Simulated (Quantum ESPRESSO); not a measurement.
```yaml
crystal:
  lattice:
    - [4.88563, 0.00000, 0.00000]
    - [0.00000, 6.03003, 0.00000]
    - [-2.26124, 0.00000, 7.04633]
  atoms:
    - { symbol: Rb, position: [0.84316, 0.75000, 0.71523] }
    - { symbol: Rb, position: [0.15684, 0.25000, 0.28477] }
    - { symbol: S, position: [0.60100, 0.75000, 0.18390] }
    - { symbol: S, position: [0.39900, 0.25000, 0.81610] }
    - { symbol: O, position: [0.66522, 0.54700, 0.30174] }
    - { symbol: O, position: [0.33478, 0.45300, 0.69826] }
    - { symbol: O, position: [0.33478, 0.04700, 0.69826] }
    - { symbol: O, position: [0.66522, 0.95300, 0.30174] }
    - { symbol: F, position: [0.79199, 0.25000, 0.87670] }
    - { symbol: F, position: [0.20801, 0.75000, 0.12330] }
```
Geometry: a computed entry of the Materials Project; it was not checked against measured cells. It is RbSO2F in P2₁/m; whether this form has been observed was not checked. Stability against distortions was not tested. Forces on the atoms reach 0.16 eV/Å at this level.

A lattice sum over point charges, one formal value an element (Rb +1, S +4, O -2, F -1), with no Sternheimer factor, costs far less than a self-consistent run. Taken along the main axis of each site's self-consistent tensor, it gives:

```
site                  V along that axis, point charges (a.u.)
--------------------  ---------------------------------------
Rb (atoms 1, 2)                                        -0.012
S (atoms 3, 4)                                          0.043
O (atoms 5, 6, 7, 8)                                    0.322
F (atoms 9, 10)                                         0.172
```

**Question.** How do the values of PBE PAW (JTH datasets; density from pw.x of a modified build of Quantum ESPRESSO, gradients reconstructed from it by a script) compare?

**Answer.** 
```json
[
 {"site": "Rb", "Vzz, PAW (a.u.)": "-0.148", "PAW over point charges": "13"},
 {"site": "S", "Vzz, PAW (a.u.)": "-2.073", "PAW over point charges": "-48"},
 {"site": "O", "Vzz, PAW (a.u.)": "0.957", "PAW over point charges": "3.0"},
 {"site": "F", "Vzz, PAW (a.u.)": "1.667", "PAW over point charges": "9.7"}
]
```
Along that axis the sign differs on S.  Cores are frozen. Against all-electron runs on small test molecules, this scheme's |Vzz| missed by −3 % on S, −2 to +6 % on O, −6 to +4 % (−29 % in KF) on F. Rb had no test against all-electron runs.
